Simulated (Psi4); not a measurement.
Input for Psi4: SAPT0/jun-cc-pV(D+d)Z on C4H12O (a complex).

```
memory 2025 MB

molecule dimer {
0 1
C    -0.02375127    0.08596840    0.25668292
H     0.55077400    0.99697045    0.42465602
H    -0.02841226   -0.51652915    1.16365932
H    -1.04657232    0.35039658   -0.01038878
H     0.42698342   -0.47678037   -0.56030286
--
0 1
C     1.26290998    0.73064901    4.19209354
C     0.00254116   -0.08617444    4.44255746
C    -1.26316854    0.67224084    4.08966354
O    -0.00439533   -1.28075827    3.65004280
H     1.26808570    1.63456953    4.80477413
H     1.32355346    1.02115219    3.14184991
H     2.15886614    0.15610316    4.44195522
H    -0.03619958   -0.36393121    5.50491189
H    -2.13990756    0.04602197    4.25604010
H    -1.24636192    0.96838343    3.03943356
H    -1.35478955    1.56975446    4.70333506
H     0.80869265   -1.76797542    3.82129406
units angstrom
symmetry c1
no_reorient
no_com
}

set {
  basis jun-cc-pV(D+d)Z
  scf_type df
  freeze_core true
}

energy('sapt0')
```

Output:

```
[...]
==> Input File <==

--------------------------------------------------------------------------
memory 2025 MB

molecule dimer {
0 1
C    -0.02375127    0.08596840    0.25668292
H     0.55077400    0.99697045    0.42465602
H    -0.02841226   -0.51652915    1.16365932
H    -1.04657232    0.35039658   -0.01038878
H     0.42698342   -0.47678037   -0.56030286
--
0 1
C     1.26290998    0.73064901    4.19209354
C     0.00254116   -0.08617444    4.44255746
C    -1.26316854    0.67224084    4.08966354
O    -0.00439533   -1.28075827    3.65004280
H     1.26808570    1.63456953    4.80477413
H     1.32355346    1.02115219    3.14184991
H     2.15886614    0.15610316    4.44195522
H    -0.03619958   -0.36393121    5.50491189
H    -2.13990756    0.04602197    4.25604010
H    -1.24636192    0.96838343    3.03943356
H    -1.35478955    1.56975446    4.70333506
H     0.80869265   -1.76797542    3.82129406
units angstrom
symmetry c1
no_reorient
no_com
}

set {
  basis jun-cc-pV(D+d)Z
  scf_type df
  freeze_core true
}

energy('sapt0')
--------------------------------------------------------------------------


   => Loading Basis Set <=

    Name: JUN-CC-PV(D+D)Z
    Role: ORBITAL
    Keyword: BASIS
    atoms 1, 6-8     entry C          line   188 file jun-cc-pv_dpd_z.gbs
    atoms 2-5, 10-17 entry H          line    60 file jun-cc-pv_dpd_z.gbs
    atoms 9          entry O          line   256 file jun-cc-pv_dpd_z.gbs

   => Loading Basis Set <=

    Name: JUN-CC-PV(D+D)Z
    Role: ORBITAL
    Keyword: BASIS
    atoms 1, 6-8     entry C          line   188 file jun-cc-pv_dpd_z.gbs
    atoms 2-5, 10-17 entry H          line    60 file jun-cc-pv_dpd_z.gbs
    atoms 9          entry O          line   256 file jun-cc-pv_dpd_z.gbs


  //>>>>>>>>>>>>>>>>>>>>>>>>>>>>>>>>>>>//
  //              Dimer HF             //
  //<<<<<<<<<<<<<<<<<<<<<<<<<<<<<<<<<<<//

   => Libint2 <=

    Primary   basis highest AM E, G, H:  7, 6, 3
    Auxiliary basis highest AM E, G, H:  7, 7, 4
    Onebody   basis highest AM E, G, H:  -, -, -
    Solid Harmonics ordering:            Gaussian


   => Loading Basis Set <=

    Name: JUN-CC-PV(D+D)Z
    Role: ORBITAL
    Keyword: BASIS
    atoms 1, 6-8     entry C          line   188 file jun-cc-pv_dpd_z.gbs
    atoms 2-5, 10-17 entry H          line    60 file jun-cc-pv_dpd_z.gbs
    atoms 9          entry O          line   256 file jun-cc-pv_dpd_z.gbs


         ---------------------------------------------------------
                                   SCF
               by Justin Turney, Rob Parrish, Andy Simmonett
                          and Daniel G. A. Smith
                              RHF Reference
                        1 Threads,   1931 MiB Core
         ---------------------------------------------------------

  ==> Geometry <==

    Molecular point group: c1
    Full point group: C1

    Geometry (in Angstrom), charge = 0, multiplicity = 1:

       Center              X                  Y                   Z               Mass
    ------------   -----------------  -----------------  -----------------  -----------------
         C           -0.023751270000     0.085968400000     0.256682920000    12.000000000000
         H            0.550774000000     0.996970450000     0.424656020000     1.007825032230
         H           -0.028412260000    -0.516529150000     1.163659320000     1.007825032230
         H           -1.046572320000     0.350396580000    -0.010388780000     1.007825032230
         H            0.426983420000    -0.476780370000    -0.560302860000     1.007825032230
         C            1.262909980000     0.730649010000     4.192093540000    12.000000000000
         C            0.002541160000    -0.086174440000     4.442557460000    12.000000000000
         C           -1.263168540000     0.672240840000     4.089663540000    12.000000000000
         O           -0.004395330000    -1.280758270000     3.650042800000    15.994914619570
         H            1.268085700000     1.634569530000     4.804774130000     1.007825032230
         H            1.323553460000     1.021152190000     3.141849910000     1.007825032230
         H            2.158866140000     0.156103160000     4.441955220000     1.007825032230
         H           -0.036199580000    -0.363931210000     5.504911890000     1.007825032230
         H           -2.139907560000     0.046021970000     4.256040100000     1.007825032230
         H           -1.246361920000     0.968383430000     3.039433560000     1.007825032230
         H           -1.354789550000     1.569754460000     4.703335060000     1.007825032230
         H            0.808692650000    -1.767975420000     3.821294060000     1.007825032230

  Running in c1 symmetry.

  Rotational constants: A =      0.15760  B =      0.01586  C =      0.01577 [cm^-1]
  Rotational constants: A =   4724.58194  B =    475.53344  C =    472.72337 [MHz]
  Nuclear repulsion =  192.790478562859875

  Charge       = 0
  Multiplicity = 1
  Electrons    = 44
  N
[...]
   147A      5.049203   148A      5.056720   149A      5.075767
     150A     18.446260

    Final Occupation by Irrep:
              A
    DOCC [    17 ]
    NA   [    17 ]
    NB   [    17 ]

  @DF-RHF Final Energy:  -193.14207191809658

   => Energetics <=

    Nuclear Repulsion Energy =            134.7790949085351144
    One-Electron Energy =                -529.0523581891054619
    Two-Electron Energy =                 201.1311913624737713
    Total Energy =                       -193.1420719180965762

Computation Completed


Properties will be evaluated at   0.000000,   0.000000,   0.000000 [a0]

Properties computed using the SCF density matrix


 Multipole Moments:

 ------------------------------------------------------------------------------------
     Multipole            Electronic (a.u.)      Nuclear  (a.u.)        Total (a.u.)
 ------------------------------------------------------------------------------------

 L = 1.  Multiply by 2.5417464519 to convert [e a0] to [Debye]
 Dipole X            :         -0.9301566            1.4370844            0.5069278
 Dipole Y            :         -1.4483457            1.7353438            0.2869981
 Dipole Z            :       -262.6991836          263.1629268            0.4637432
 Magnitude           :                                                    0.7445814

 ------------------------------------------------------------------------------------

  Constructing Basis Sets for SAPT...

   => Loading Basis Set <=

    Name: (JUN-CC-PV(D+D)Z AUX)
    Role: RIFIT
    Keyword: DF_BASIS_SAPT
    atoms 1, 6-8     entry C          line   100 file jun-cc-pvdz-ri.gbs
    atoms 2-5, 10-17 entry H          line    30 file jun-cc-pvdz-ri.gbs
    atoms 9          entry O          line   188 file jun-cc-pvdz-ri.gbs

   => Loading Basis Set <=

    Name: (JUN-CC-PV(D+D)Z AUX)
    Role: JKFIT
    Keyword: DF_BASIS_ELST
    atoms 1, 6-8     entry C          line   146 file jun-cc-pvdz-jkfit.gbs
    atoms 2-5, 10-17 entry H          line    70 file jun-cc-pvdz-jkfit.gbs
    atoms 9          entry O          line   258 file jun-cc-pvdz-jkfit.gbs


  //>>>>>>>>>>>>>>>>>>>>>>>>>>>>>>>>>>>//
  //               SAPT0               //
  //<<<<<<<<<<<<<<<<<<<<<<<<<<<<<<<<<<<//



        SAPT0
    Ed Hohenstein
     6 June 2009

      Orbital Information
  --------------------------
    NSO        =       150
    NMO        =       150
    NRI        =       493
    NRI (Elst) =       671
    NOCC A     =         5
    NOCC B     =        17
    FOCC A     =         1
    FOCC B     =         4
    NVIR A     =       145
    NVIR B     =       133

    Elst10,r            =    -0.001917416189 [Eh]
    Exch10              =     0.003545232186 [Eh]
    Exch10 (S^2)        =     0.003536372695 [Eh]

    Maxiter = 50
    CPHF R converge = 1.000000E-08

    Iter     Energy [mEh]          dE [mEh]         Residual      Time [s]
       1      -0.46594240       0.465942397     3.074670e-03             0
       2      -0.56180456       0.095862167     6.131117e-04             0
       3      -0.56181902       0.000014454     1.559157e-04             0
       4      -0.56063045      -0.001188570     3.667304e-05             1
       5      -0.56055357      -0.000076876     5.672065e-06             1
       6      -0.56061358       0.000060010     7.427024e-07             1
       7      -0.56060840      -0.000005182     1.025448e-07             1
       8      -0.56060882       0.000000418     1.258840e-08             1
       9      -0.56060879      -0.000000032     1.292285e-09             1

    CHF Iterations converged

    Maxiter = 50
    CPHF R converge = 1.000000E-08

    Iter     Energy [mEh]          dE [mEh]         Residual      Time [s]
       1      -0.22225486       0.222254863     2.027918e-03             0
       2      -0.27471727       0.052462407     3.970613e-04             0
       3      -0.27387763      -0.000839641     1.845056e-04             0
       4      -0.27309643      -0.000781194     4.079277e-05             0
       5      -0.27319132       0.000094884     1.319719e-05             1
       6      -0.27323004       0.000038720     3.188020e-06             1
       7      -0.27322633      -0.000003711     1.046624e-06             1
       8      -0.27322438      -0.000001945     2.289428e-07             1
       9      -0.27322476       0.000000374     6.720961e-08             1
      10      -0.27322484       0.000000081     1.561901e-08             1
      11      -0.27322482      -0.000000018     4.382183e-09             1

    CHF Iterations converged

    Ind20,r (A<-B)      =    -0.000560608786 [Eh]
    Ind20,r (B<-A)      =    -0.000273224819 [Eh]
    Ind20,r             =    -0.000833833605 [Eh]
    Exch-Ind20,r (A<-B) =     0.000295112102 [Eh]
    Exch-Ind20,r (B<-A) =     0.000220664298 [Eh]
    Exch-Ind20,r        =     0.000515776400 [Eh]
    Disp20              =    -0.002520097362 [Eh]
    Disp20 (SS)         =    -0.001260048681 [Eh]
    Disp20 (OS)         =    -0.001260048681 [Eh]
    Exch-Disp20         =     0.000259825428 [Eh]
    Exch-Disp20 (SS)    =     0.000148547334 [Eh]
    Exch-Disp20 (OS)    =     0.000111278093 [Eh]

    SAPT Results
  --------------------------------------------------------------------------------------------------------
    Electrostatics                 -1.91741619 [mEh]      -1.20319682 [kcal/mol]      -5.03417551 [kJ/mol]
      Elst10,r                     -1.91741619 [mEh]      -1.20319682 [kcal/mol]      -5.03417551 [kJ/mol]

    Exchange                        3.54523219 [mEh]       2.22466678 [kcal/mol]       9.30800582 [kJ/mol]
      Exch10                        3.54523219 [mEh]       2.22466678 [kcal/mol]       9.30800582 [kJ/mol]
      Exch10(S^2)                   3.53637269 [mEh]       2.21910737 [kcal/mol]       9.28474523 [kJ/mol]

    Induction                      -0.57200410 [mEh]      -0.35893799 [kcal/mol]      -1.50179655 [kJ/mol]
      Ind20,r                      -0.83383361 [mEh]      -0.52323849 [kcal/mol]      -2.18922983 [kJ/mol]
      Exch-Ind20,r                  0.51577640 [mEh]       0.32365458 [kcal/mol]       1.35417075 [kJ/mol]
      delta HF,r (2)               -0.25394689 [mEh]      -0.15935408 [kcal/mol]      -0.66673748 [kJ/mol]

    Dispersion                     -2.26027193 [mEh]      -1.41834205 [kcal/mol]      -5.93434314 [kJ/mol]
      Disp20                       -2.52009736 [mEh]      -1.58138497 [kcal/mol]      -6.61651471 [kJ/mol]
      Exch-Disp20                   0.25982543 [mEh]       0.16304292 [kcal/mol]       0.68217157 [kJ/mol]
      Disp20 (SS)                  -1.26004868 [mEh]      -0.79069248 [kcal/mol]      -3.30825736 [kJ/mol]
      Disp20 (OS)                  -1.26004868 [mEh]      -0.79069248 [kcal/mol]      -3.30825736 [kJ/mol]
      Exch-Disp20 (SS)              0.14854733 [mEh]       0.09321486 [kcal/mol]       0.39001097 [kJ/mol]
      Exch-Disp20 (OS)              0.11127809 [mEh]       0.06982806 [kcal/mol]       0.29216059 [kJ/mol]

  Total HF                          1.05581190 [mEh]       0.66253197 [kcal/mol]       2.77203376 [kJ/mol]
  Total SAPT0                      -1.20446004 [mEh]      -0.75581008 [kcal/mol]      -3.16230939 [kJ/mol]

  Special recipe for scaled SAPT0 (see Manual):
    Electrostatics sSAPT0          -1.91741619 [mEh]      -1.20319682 [kcal/mol]      -5.03417551 [kJ/mol]
    Exchange sSAPT0                 3.54523219 [mEh]       2.22466678 [kcal/mol]       9.30800582 [kJ/mol]
    Induction sSAPT0               -0.56811794 [mEh]      -0.35649939 [kcal/mol]      -1.49159343 [kJ/mol]
    Dispersion sSAPT0              -2.25831426 [mEh]      -1.41711359 [kcal/mol]      -5.92920326 [kJ/mol]
  Total sSAPT0                     -1.19861619 [mEh]      -0.75214302 [kcal/mol]      -3.14696639 [kJ/mol]
  --------------------------------------------------------------------------------------------------------



*** Psi4 exiting successfully. Buy a developer a beer!
```

The run finished.

Cost: roughly 30 core-seconds.
